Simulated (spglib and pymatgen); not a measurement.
```
CELL_PARAMETERS angstrom
      5.17779     0.00000     0.00000
     -2.58890     4.48410     0.00000
      0.00000     0.00000     4.17843
ATOMIC_POSITIONS crystal
  Mn 0.16134 0.32268 0.75000
  Mn 0.83866 0.67732 0.25000
  Mn 0.83866 0.16134 0.25000
  Mn 0.16134 0.83866 0.75000
  Mn 0.67732 0.83866 0.75000
  Mn 0.32268 0.16134 0.25000
  Ge 0.66667 0.33333 0.75000
  Ge 0.33333 0.66667 0.25000
```

**Question.** Give the reciprocal lattice vectors (with 2π) and the volume of the Brillouin zone.

**Answer.** rows in 1/Å:
```
1.2135  0.7006  0.0000
0.0000  1.4012  0.0000
0.0000  0.0000  1.5037
```

Zone volume 2.557 Å⁻³.

**Question.** Reduce the Γ-centred 6×6×6 Monkhorst–Pack mesh by symmetry and time reversal: how many points are left?

**Answer.** 28 of 216.

Coordinates from mp-1078873 of the Materials Project (computed, not measured). By spglib and pymatgen, symprec 0.01 Å.
